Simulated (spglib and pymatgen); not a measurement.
Space group Ima2 (No. 46); a = 7.532 Å, b = 6.386 Å, c = 6.412 Å, α = 90.00°, β = 90.00°, γ = 90.00°

```json
[
 {"atom": "Rb", "site": "4a", "symmetry": "..2", "x": "0.0000", "y": "0.0000", "z": "0.2480"},
 {"atom": "C", "site": "4b", "symmetry": "m..", "x": "0.2500", "y": "0.5023", "z": "0.2514"},
 {"atom": "N", "site": "4b", "symmetry": "m..", "x": "0.2500", "y": "0.6336", "z": "0.3847"},
 {"atom": "O", "site": "4b", "symmetry": "m..", "x": "0.2500", "y": "0.3653", "z": "0.1159"}
]
```

Question: Generate every atomic position in the conventional cell.

Answer: 16 atoms, in fractional coordinates:

```
atom       x       y       z
----  ------  ------  ------
Rb    0.0000  0.0000  0.2480
Rb    0.0000  0.5000  0.7480
Rb    0.5000  0.0000  0.2480
Rb    0.5000  0.5000  0.7480
C     0.2500  0.5023  0.2514
C     0.2500  0.9977  0.7514
C     0.7500  0.0023  0.7514
C     0.7500  0.4977  0.2514
N     0.2500  0.6336  0.3847
N     0.2500  0.8664  0.8847
N     0.7500  0.1336  0.8847
N     0.7500  0.3664  0.3847
O     0.2500  0.1347  0.6159
O     0.2500  0.3653  0.1159
O     0.7500  0.6347  0.1159
O     0.7500  0.8653  0.6159
```

Coordinates from mp-1219568 of the Materials Project (computed, not measured). Worked out with spglib and pymatgen to 0.01 Å.
